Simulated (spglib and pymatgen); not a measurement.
Space group Cmcm (No. 63); a = 4.277 Å, b = 16.734 Å, c = 4.204 Å, α = 90.00°, β = 90.00°, γ = 90.00°

```json
[
 {"atom": "Pr", "site": "4c", "symmetry": "m2m", "x": "0.0000", "y": "0.1082", "z": "0.2500"},
 {"atom": "Ni", "site": "4c", "symmetry": "m2m", "x": "0.0000", "y": "0.3172", "z": "0.2500"},
 {"atom": "Ge", "site": "4c", "symmetry": "m2m", "x": "0.0000", "y": "0.2501", "z": "0.7500"},
 {"atom": "Ge", "site": "4c", "symmetry": "m2m", "x": "0.0000", "y": "0.4566", "z": "0.2500"}
]
```

All Ge atoms are moved by 0.15 Å along [100], the rest is kept.

Problem. Which space group has the crystal after this change?

Solution. Orthorhombic, point group mm2 (order 4, from 8), Pearson symbol oS16. Sites in one of the equivalent settings:

Space group Ama2 (No. 40); a = 4.2044 Å, b = 16.7345 Å, c = 4.2771 Å, α = 90.00°, β = 90.00°, γ = 90.00°

| atom | site | symmetry | x | y | z |
|---|---|---|---|---|---|
| Pr | 4b | m.. | 0.7500 | 0.1082 | 0.0000 |
| Ni | 4b | m.. | 0.2500 | 0.1828 | 0.5000 |
| Ge | 4b | m.. | 0.2500 | 0.2501 | 0.0351 |
| Ge | 4b | m.. | 0.2500 | 0.0434 | 0.5351 |

Coordinates from mp-975655 of the Materials Project (computed, not measured). By spglib and pymatgen, symprec 0.01 Å.
